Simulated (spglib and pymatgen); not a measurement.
# Cs(AsRu)₂ in I4/mmm

```cif
data_As4Cs2Ru4
_chemical_formula_sum 'Cs2 As4 Ru4'
_space_group_name_H-M_alt 'I4/mmm'
_space_group_IT_number 139
_space_group_name_Hall '-I 4 2'
_cell_length_a 4.06415
_cell_length_b 4.06415
_cell_length_c 14.80093
_cell_angle_alpha 90.000
_cell_angle_beta 90.000
_cell_angle_gamma 90.000
loop_
_atom_site_label
_atom_site_type_symbol
_atom_site_symmetry_multiplicity
_atom_site_Wyckoff_symbol
_atom_site_fract_x
_atom_site_fract_y
_atom_site_fract_z
_atom_site_occupancy
Cs1 Cs 2 a 0.00000 0.00000 0.00000 1
As1 As 4 e 0.00000 0.00000 0.33879 1
Ru1 Ru 4 d 0.00000 0.50000 0.25000 1
```

Question: What layers does a cut along (101) meet, and what is the surface unit cell?

Answer: Surface mesh 4.064 Å × 7.939 Å, angle 104.8°, area 31.19 Å². The stacking repeats (up to a lateral shift) every 3.919 Å. Layers (atoms within 0.1 Å grouped), per mesh:

```csv
layer,height (Å),atoms,gap to next (Å)
1,0.00,As,0.35
2,0.35,Ru,0.98
3,1.33,Cs,0.98
4,2.31,Ru,0.35
5,2.66,As,1.26
```

Structure: Materials Project mp-570837, relaxed with DFT. Analysis: spglib and pymatgen, 0.01 Å.
